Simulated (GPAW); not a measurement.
**Sc2NO2 MXene monolayer in an electric field**

How does Sc2NO2 MXene monolayer screen a perpendicular field?

Program: GPAW 26.7.0. Level of theory: GPAW, PAW setups; layer in a repeated cell with vacuum, relaxation of atoms and in-plane cell, in the first sound run; inputs show where later runs differ. Results are calculated unless marked as measured.

Report form: the programs' logs are mostly left out.

## (1) Set-up

The cell holds 5 atoms: 2 O, 2 Sc and 1 N. Cell: a = 3.155 Å, b = 3.155 Å, c = 20.922 Å, α = 90.0°, β = 90.0°, γ = 120.0°. Vacuum lies along c.

## (2) Relaxing the atoms

Forces are removed first; all later runs use this geometry.

Contents of run.py:

```python
import json
import numpy as np
from ase import Atoms
from ase.filters import FrechetCellFilter
from ase.optimize import BFGS
from gpaw import GPAW, PW

slab = Atoms(
    ['O', 'Sc', 'N', 'Sc', 'O'],
    positions=[
        [-0.00000, 1.82130, 8.00000],
        [1.57729, 0.91065, 9.21613],
        [0.00000, 0.00000, 10.46084],
        [-0.00000, 1.82130, 11.70556],
        [1.57729, 0.91065, 12.92169]],
    cell=[[3.15458, 0.0, 0.0], [-1.57729, 2.73195, 0.0], [0.0, 0.0, 20.9217]],
    pbc=[True, True, True])

slab.calc = GPAW(mode=PW(600), xc='PBE', kpts={'size': (12, 12, 1), 'gamma': True},
                 occupations={'name': 'fermi-dirac', 'width': 0.05}, nbands='160%',
                 convergence={'density': 1e-05}, maxiter=200,
                 symmetry={'tolerance': 1e-3}, txt='slab.txt')
result = {}
# The in-plane cell is free; stress needs a cell that repeats along all three vectors
path = []
opt = BFGS(FrechetCellFilter(slab, mask=[1, 1, 0, 0, 0, 1]), maxstep=0.2)
opt.attach(lambda: path.append((slab.get_potential_energy(), slab.positions.tolist(), slab.get_forces().tolist())))
result['relaxed'] = bool(opt.run(fmax=0.02, steps=45))
result['path'] = path
result['cell'] = slab.cell.tolist()
print('in-plane lattice', slab.cell.cellpar().round(4)[[0, 1, 5]])
energy = slab.get_potential_energy()
fermi = slab.calc.get_fermi_level()
v = slab.calc.get_electrostatic_potential().mean((0, 1)) - fermi
n = slab.calc.get_pseudo_density().mean((0, 1))
L = slab.cell[2, 2]
z = np.arange(len(v)) * L / len(v)
low, high = slab.positions[:, 2].min(), slab.positions[:, 2].max()
below, above = np.interp([low - 5.8, high + 5.8], z, v)
slopes = [np.interp(x, z, np.gradient(v, z)) for x in (low - 5.8, high + 5.8)]
eps = np.array([[slab.calc.get_eigenvalues(k, s) for k in range(len(slab.calc.get_ibz_k_points()))]
                for s in range(slab.calc.get_number_of_spins())]) - fermi
top, bottom = eps[eps < 0].max(), eps[eps > 0].min()
dipole = slab.get_dipole_moment()[2]
print(f'energy {energy:.4f} eV, Fermi level {fermi:.4f} eV, dipole {dipole:.5f} e A')
print(f'potential 5.8 A off the faces, from the Fermi level: lower {below:.4f} eV, upper {above:.4f} eV')
print(f'slope of the potential there: lower {slopes[0]:.5f}, upper {slopes[1]:.5f} eV/A')
print(f'nearest levels on the mesh: {top:.4f} and {bottom:.4f} eV')
print('magnetic moment', round(slab.get_magnetic_moment(), 3))
result.update(energy=energy, fermi=fermi, dipole=dipole, below=below, above=above, slopes=slopes, edges=[top, bottom],
              z=z.tolist(), v=v.tolist(), n=n.tolist(), positions=slab.positions.tolist(),
              forces=slab.get_forces(apply_constraint=False).tolist(), moments=slab.get_magnetic_moments().tolist())
json.dump(result, open('result.json', 'w'))
```

Launch:

```
$ OMP_NUM_THREADS=1 OPENBLAS_NUM_THREADS=1 python run.py
```

Elapsed: 14 min, on 1 thread of Arm Neoverse V1, shared host; peak memory 0.43 GiB.

This step gave:

* dipole along the normal: -1.54e-4 e·Å
* levels nearest the Fermi level on the mesh: -0.01929, 0.006510 eV from the Fermi level

Electrostatic potential energy of an electron (without an applied field's), less the Fermi level, planar mean against z:

```
z (Å)  electrostatic potential energy of an electron (without an applied field's), less the Fermi level, planar mean (eV)
  0.0                                                                                                                7.46
  0.5                                                                                                                7.46
  1.0                                                                                                                7.46
  1.5                                                                                                                7.46
  2.0                                                                                                                7.46
  2.5                                                                                                                7.45
  3.0                                                                                                                7.45
  3.5                                                                                                                7.45
  4.0                                                                                                                7.45
  4.5                                                                                                                7.45
  5.0                                                                                                                7.45
  5.5                                                                                                                7.45
  6.0                                                                                                                7.44
  6.5                                                                                                                7.39
  7.0                                                                                                                7.09
  7.5                                                                                                                5.39
  8.0                                                                                                               -4.29
  8.5                                                                                                               -10.3
  9.0                                                                                                               -13.7
  9.5                                                                                                               -6.26
 10.0                                                                                                               -1.50
 10.5                                                                                                               -8.15
 11.0                                                                                                               -1.29
 11.5                                                                                                               -7.92
 12.0                                                                                                               -13.4
 12.5                                                                                                               -10.6
 13.0                                                                                                               -1.77
 13.5                                                                                                                5.89
 14.0                                                                                                                7.18
 14.5                                                                                                                7.40
 15.0                                                                                                                7.44
 15.5                                                                                                                7.45
 16.0                                                                                                                7.45
 16.5                                                                                                                7.45
 17.0                                                                                                                7.46
 17.5                                                                                                                7.46
 18.0                                                                                                                7.46
 18.5                                                                                                                7.46
 19.0                                                                                                                7.46
 19.5                                                                                                                7.46
 20.0                                                                                                                7.46
 20.5                                                                                                                7.46
```

The pseudo valence density, planar mean oscillates, so the rows of the table below give means over windows of 0.5 Å about each position, cut where the curve ends. Its maxima inside the range that stand out by 2 % of the span (Å: e/Å³): 9.07: 1.33, 10.46: 0.620, 11.86: 1.33. Its minima: 9.76: 0.348, 11.16: 0.348.

Pseudo valence density, planar mean against z; means over each step:

z (Å), pseudo valence density, planar mean (e/Å³) and a bar:
```
      5.0       0.00 
      5.5       0.00 
      6.0       0.00 
      6.5       0.00 
      7.0       0.03 #
      7.5       0.18 ####
      8.0       0.67 ################
      8.5       0.98 ########################
      9.0       1.23 ##############################
      9.5       0.61 ###############
     10.0       0.44 ###########
     10.5       0.59 ##############
     11.0       0.42 ##########
     11.5       0.72 ##################
     12.0       1.22 ##############################
     12.5       0.95 #######################
     13.0       0.59 ##############
     13.5       0.13 ###
     14.0       0.02 #
     14.5       0.00 
     15.0       0.00 
     15.5       0.00
```

The relaxation lowered the energy of the cell by 1.61 eV (energies extrapolated to zero smearing; the optimiser's log prints free energies). The largest force left on a free atom is 0.018 eV/Å.

## (3) Plane waves, PBE

The work function is the vacuum plateau of the electrostatic potential less the Fermi level; a dipole layer lets the two faces have plateaus of their own.

This step: GPAW, PAW setups; slab in vacuum (GPAW 26.7.0).

The cell differs from the one that the last finished run ended in (c 20.922 → 20.479 Å).

Edit run.py of step 2 so:

```diff
@@ -3,4 +3,2 @@
 from ase import Atoms
-from ase.filters import FrechetCellFilter
-from ase.optimize import BFGS
 from gpaw import GPAW, PW
@@ -10,23 +8,16 @@
     positions=[
-        [-0.00000, 1.82130, 8.00000],
-        [1.57729, 0.91065, 9.21613],
-        [0.00000, 0.00000, 10.46084],
-        [-0.00000, 1.82130, 11.70556],
-        [1.57729, 0.91065, 12.92169]],
-    cell=[[3.15458, 0.0, 0.0], [-1.57729, 2.73195, 0.0], [0.0, 0.0, 20.9217]],
-    pbc=[True, True, True])
+        [0.00000, 1.84709, 8.00000],
+        [1.59962, 0.92354, 8.80792],
+        [0.00000, 0.00000, 10.23949],
+        [0.00000, 1.84709, 11.67108],
+        [1.59962, 0.92354, 12.47899]],
+    cell=[[3.19925, -0.0, 0.0], [-1.59962, 2.77063, 0.0], [0.0, 0.0, 20.479]],
+    pbc=[True, True, False])
 
-slab.calc = GPAW(mode=PW(600), xc='PBE', kpts={'size': (12, 12, 1), 'gamma': True},
+slab.calc = GPAW(mode=PW(500), xc='PBE', kpts={'size': (12, 12, 1), 'gamma': True},
                  occupations={'name': 'fermi-dirac', 'width': 0.05}, nbands='160%',
                  convergence={'density': 1e-05}, maxiter=200,
+                 poissonsolver={'dipolelayer': 'xy'},
                  symmetry={'tolerance': 1e-3}, txt='slab.txt')
 result = {}
-# The in-plane cell is free; stress needs a cell that repeats along all three vectors
-path = []
-opt = BFGS(FrechetCellFilter(slab, mask=[1, 1, 0, 0, 0, 1]), maxstep=0.2)
-opt.attach(lambda: path.append((slab.get_potential_energy(), slab.positions.tolist(), slab.get_forces().tolist())))
-result['relaxed'] = bool(opt.run(fmax=0.02, steps=45))
-result['path'] = path
-result['cell'] = slab.cell.tolist()
-print('in-plane lattice', slab.cell.cellpar().round(4)[[0, 1, 5]])
 energy = slab.get_potential_energy()
```

Wall time 74 s (1 thread); peak memory 0.25 GiB.

This step gave:

```
dipole along the normal                    : -9.15e-5 e·Å
levels nearest the Fermi level on the mesh : -0.01621, 0.003268 eV from the Fermi level
upper work function                        : 7.449 eV
lower work function                        : 7.447 eV
```

Table of electrostatic potential energy of an electron (without an applied field's), less the Fermi level, planar mean by z:

z (Å), electrostatic potential energy of an electron (without an applied field's), less the Fermi level, planar mean (eV) and a bar from the least value:
```
      0.0        7.4 ##############################
      0.5        7.4 ##############################
      1.0        7.4 ##############################
      1.5        7.4 ##############################
      2.0        7.4 ##############################
      2.5        7.4 ##############################
      3.0        7.4 ##############################
      3.5        7.4 ##############################
      4.0        7.4 ##############################
      4.5        7.4 ##############################
      5.0        7.4 ##############################
      5.5        7.4 ##############################
      6.0        7.4 ##############################
      6.5        7.3 ##############################
      7.0        6.7 #############################
      7.5        2.9 #######################
      8.0      -10.2 ###
      8.5      -11.5 #
      9.0      -11.9 
      9.5       -2.6 ###############
     10.0       -4.6 ############
     10.5       -4.2 ############
     11.0       -2.8 ##############
     11.5      -12.2 
     12.0      -11.3 #
     12.5       -9.9 ###
     13.0        3.2 ########################
     13.5        6.7 #############################
     14.0        7.3 ##############################
     14.5        7.4 ##############################
     15.0        7.4 ##############################
     15.5        7.4 ##############################
     16.0        7.4 ##############################
     16.5        7.4 ##############################
     17.0        7.4 ##############################
     17.5        7.4 ##############################
     18.0        7.4 ##############################
     18.5        7.4 ##############################
     19.0        7.4 ##############################
     19.5        7.4 ##############################
     20.0        7.4 ##############################
```

The pseudo valence density, planar mean oscillates, so the rows of the table below give means over windows of 0.5 Å about each position, cut where the curve ends. Its maxima inside the range that stand out by 2 % of the span (Å: e/Å³): 8.72: 1.34, 10.24: 0.616, 11.76: 1.34. Its minima: 9.48: 0.361, 11.00: 0.361.

Pseudo valence density, planar mean against z; means over each step:

z (Å), pseudo valence density, planar mean (e/Å³) and a bar:
```
      5.0       0.00 
      5.5       0.00 
      6.0       0.00 
      6.5       0.01 
      7.0       0.07 ##
      7.5       0.36 ##########
      8.0       0.86 #######################
      8.5       1.12 ##############################
      9.0       1.03 ############################
      9.5       0.43 ############
     10.0       0.53 ##############
     10.5       0.53 ##############
     11.0       0.44 ############
     11.5       1.05 ############################
     12.0       1.10 ##############################
     12.5       0.85 #######################
     13.0       0.34 #########
     13.5       0.06 ##
     14.0       0.01 
     14.5       0.00 
     15.0       0.00 
     15.5       0.00
```

Force by atom:

```csv
atom,x (eV/Å),y (eV/Å),z (eV/Å),size
O1,0.0000,0.0000,-0.0683,0.0683
Sc2,0.0000,0.0000,0.0005,0.0005
N3,0.0000,0.0000,0.0000,0.0000
Sc4,0.0000,0.0000,-0.0005,0.0005
O5,0.0000,0.0000,0.0683,0.0683
```

The potential is flat to 9.5e-4 eV/Å where it is read, so the vacuum is wide enough.

## (4) In a field

A uniform field along the normal polarises the slab; the atoms stay fixed, so this is the electronic response alone.

Edit run.py of step 3 so:

```diff
@@ -4,2 +4,3 @@
 from gpaw import GPAW, PW
+from gpaw.external import ConstantElectricField
 
@@ -20,2 +21,3 @@
                  poissonsolver={'dipolelayer': 'xy'},
+                 external=ConstantElectricField(-0.2, [0, 0, 1]),
                  symmetry={'tolerance': 1e-3}, txt='slab.txt')
```

The job ended after 5.5 min (1 thread; peak memory 0.51 GiB).

Numbers from this step:

| Property | Result |
| --- | --- |
| dipole along the normal | -0.05416 e·Å |
| levels nearest the Fermi level on the mesh | -0.01628, 0.003338 eV from the Fermi level |
| potential below the slab, the applied field's own ramp left out | 6.897 eV from the Fermi level |
| potential above the slab, the applied field's own ramp left out | 8.002 eV from the Fermi level |

Electrostatic potential energy of an electron (without an applied field's), less the Fermi level, planar mean against z:

| z (Å) | electrostatic potential energy of an electron (without an applied field's), less the Fermi level, planar mean (eV) |
| --- | --- |
| 0.0 | 7.45 |
| 0.5 | 6.90 |
| 1.0 | 6.90 |
| 1.5 | 6.90 |
| 2.0 | 6.90 |
| 2.5 | 6.90 |
| 3.0 | 6.90 |
| 3.5 | 6.90 |
| 4.0 | 6.89 |
| 4.5 | 6.89 |
| 5.0 | 6.89 |
| 5.5 | 6.89 |
| 6.0 | 6.87 |
| 6.5 | 6.76 |
| 7.0 | 6.14 |
| 7.5 | 2.37 |
| 8.0 | -10.6 |
| 8.5 | -11.8 |
| 9.0 | -12.1 |
| 9.5 | -2.73 |
| 10.0 | -4.66 |
| 10.5 | -4.11 |
| 11.0 | -2.68 |
| 11.5 | -12.0 |
| 12.0 | -10.9 |
| 12.5 | -9.53 |
| 13.0 | 3.68 |
| 13.5 | 7.25 |
| 14.0 | 7.86 |
| 14.5 | 7.97 |
| 15.0 | 7.99 |
| 15.5 | 8.00 |
| 16.0 | 8.00 |
| 16.5 | 8.00 |
| 17.0 | 8.00 |
| 17.5 | 8.00 |
| 18.0 | 8.00 |
| 18.5 | 8.00 |
| 19.0 | 8.00 |
| 19.5 | 8.00 |
| 20.0 | 8.00 |

Force by atom:

| atom | x (eV/Å) | y (eV/Å) | z (eV/Å) | size |
| --- | --- | --- | --- | --- |
| O1 | 0.000 | 0.000 | -0.016 | 0.016 |
| Sc2 | 0.000 | 0.000 | -0.059 | 0.059 |
| N3 | 0.000 | 0.000 | 0.012 | 0.012 |
| Sc4 | 0.000 | 0.000 | -0.061 | 0.061 |
| O5 | 0.000 | 0.000 | 0.123 | 0.123 |

The dipole is now -0.0542 e Å, against -9.1e-5 in the run without a field.

## (5) Field on

Edit run.py of step 4 so:

```diff
@@ -21,3 +21,3 @@
                  poissonsolver={'dipolelayer': 'xy'},
-                 external=ConstantElectricField(-0.2, [0, 0, 1]),
+                 external=ConstantElectricField(-0.1, [0, 0, 1]),
                  symmetry={'tolerance': 1e-3}, txt='slab.txt')
```

The job ended after 5.4 min (1 thread; peak memory 0.52 GiB).

Numbers from this step:

- dipole along the normal: -0.02708 e·Å
- levels nearest the Fermi level on the mesh: -0.01623, 0.003285 eV from the Fermi level
- potential below the slab, the applied field's own ramp left out: 7.172 eV from the Fermi level
- potential above the slab, the applied field's own ramp left out: 7.725 eV from the Fermi level

The electrostatic potential energy of an electron (without an applied field's), less the Fermi level, planar mean by z:

| z (Å) | electrostatic potential energy of an electron (without an applied field's), less the Fermi level, planar mean (eV) |
| --- | --- |
| 0.0 | 7.45 |
| 0.5 | 7.17 |
| 1.0 | 7.17 |
| 1.5 | 7.17 |
| 2.0 | 7.17 |
| 2.5 | 7.17 |
| 3.0 | 7.17 |
| 3.5 | 7.17 |
| 4.0 | 7.17 |
| 4.5 | 7.17 |
| 5.0 | 7.17 |
| 5.5 | 7.16 |
| 6.0 | 7.14 |
| 6.5 | 7.03 |
| 7.0 | 6.41 |
| 7.5 | 2.61 |
| 8.0 | -10.4 |
| 8.5 | -11.7 |
| 9.0 | -12.0 |
| 9.5 | -2.67 |
| 10.0 | -4.63 |
| 10.5 | -4.13 |
| 11.0 | -2.75 |
| 11.5 | -12.1 |
| 12.0 | -11.1 |
| 12.5 | -9.74 |
| 13.0 | 3.43 |
| 13.5 | 6.98 |
| 14.0 | 7.59 |
| 14.5 | 7.70 |
| 15.0 | 7.72 |
| 15.5 | 7.72 |
| 16.0 | 7.72 |
| 16.5 | 7.72 |
| 17.0 | 7.72 |
| 17.5 | 7.72 |
| 18.0 | 7.72 |
| 18.5 | 7.72 |
| 19.0 | 7.73 |
| 19.5 | 7.73 |
| 20.0 | 7.73 |

Force by atom:

| atom | x (eV/Å) | y (eV/Å) | z (eV/Å) | size |
| --- | --- | --- | --- | --- |
| O1 | -0.0001 | 0.0001 | -0.0423 | 0.0423 |
| Sc2 | 0.0001 | -0.0001 | -0.0295 | 0.0295 |
| N3 | 0.0000 | 0.0000 | 0.0065 | 0.0065 |
| Sc4 | -0.0001 | 0.0001 | -0.0309 | 0.0309 |
| O5 | 0.0001 | -0.0001 | 0.0956 | 0.0956 |

The dipole is now -0.0271 e Å, against -9.1e-5 in the run without a field.

## (6) In a field

Edit run.py of step 5 so:

```diff
@@ -21,3 +21,3 @@
                  poissonsolver={'dipolelayer': 'xy'},
-                 external=ConstantElectricField(-0.1, [0, 0, 1]),
+                 external=ConstantElectricField(-0.05, [0, 0, 1]),
                  symmetry={'tolerance': 1e-3}, txt='slab.txt')
```

It took 5.5 min on 1 thread; peak memory 0.51 GiB.

The electrostatic potential energy of an electron (without an applied field's), less the Fermi level, planar mean by z:

| z (Å) | electrostatic potential energy of an electron (without an applied field's), less the Fermi level, planar mean (eV) |
| --- | --- |
| 0 | 7.45 |
| 1 | 7.31 |
| 2 | 7.31 |
| 3 | 7.31 |
| 4 | 7.31 |
| 5 | 7.31 |
| 6 | 7.28 |
| 7 | 6.54 |
| 8 | -10.3 |
| 9 | -12.0 |
| 10 | -4.62 |
| 11 | -2.79 |
| 12 | -11.2 |
| 13 | 3.31 |
| 14 | 7.45 |
| 15 | 7.58 |
| 16 | 7.58 |
| 17 | 7.59 |
| 18 | 7.59 |
| 19 | 7.59 |
| 20 | 7.59 |

[end of part 1 of 2]

[Logs are printed without paths, hosts, clocks, repeated set-up lines and the standing remarks that a program may print on its own settings, such as how far it seeks lower states.]

[Hosts, paths, dates, database ids (printed as entryN), source tags and the programs' standing remarks are cut or masked in the printed files.]
